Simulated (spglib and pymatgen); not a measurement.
Al2ZnSe4: one structure

A powder of Al2ZnSe4 is cubic.

Simulated powder pattern, Fe Kα, λ = 1.93735 Å (kinematic, ideal powder, no thermal factors, no anomalous dispersion; the 18 strongest lines at most, above 1 %, up to 2θ = 90°):

```
2θ (°)  I/Imax (%)
------  ----------
30.06           22
35.41           24
37.04          100
43.03           64
47.11           11
53.38          7.4
56.90           26
62.48           93
70.88          2.5
73.91          3.2
74.91           36
78.87           14
81.80          4.8
86.64          5.9
89.53          7.4
```

Problem. What lattice and cell parameters give these lines?

Solution. With 1/d² = (h² + k² + l²)/a², the values of sin²θ stand in the ratios 8 : 11 : 12 : 16 : 19 : 24 : 27 : 32 : 40 : 43 : 44 : 48 : 51 : 56 : 59. Centring F, a = b = c = 10.565 Å, α = β = γ = 90.00°. Lines: 30.06° (220), 35.41° (311), 37.04° (222), 43.03° (400), 47.11° (331), 53.38° (422), 56.90° (511)+(333), 62.48° (440), 70.88° (620), 73.91° (533), 74.91° (622), 78.87° (444), 81.80° (551)+(711), 86.64° (642), 89.53° (553). The structure behind the pattern has space group Fd-3m, origin choice 1 (No. 227); the lines alone need not fix it.

The structure is the DFT-relaxed one (GGA, GGA+U or r2SCAN) of Materials Project entry mp-1104860. Worked out with spglib and pymatgen to 0.01 Å.
